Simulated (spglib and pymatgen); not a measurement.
## Cu₂S: one structure

This cell was written in a non-standard basis with a shifted origin.

```
CELL_PARAMETERS angstrom
      2.77648     0.00000     2.77648
      5.55296     5.55296     5.55296
     -2.77648     2.77648     0.00000
ATOMIC_POSITIONS crystal
  Cu 0.66644 0.71497 0.99130
  Cu 0.66644 0.21497 0.99130
  S  0.66644 0.46497 0.99130
```

Task: Find the space group, the conventional cell and the occupied Wyckoff positions.

Result: Cubic, point group m-3m, Pearson symbol cF12, anti-fluorite structure; the primitive cell holds 3 atoms. Sites, in one of the equivalent choices of origin:

Space group Fm-3m (No. 225); a = 5.553 Å, b = 5.553 Å, c = 5.553 Å, α = 90.00°, β = 90.00°, γ = 90.00°

| atom | site | symmetry | x | y | z |
|---|---|---|---|---|---|
| Cu | 8c | -43m | 0.2500 | 0.2500 | 0.2500 |
| S | 4a | m-3m | 0.0000 | 0.0000 | 0.0000 |

Structure: Materials Project mp-12087, relaxed with DFT. By spglib and pymatgen, symprec 0.01 Å.
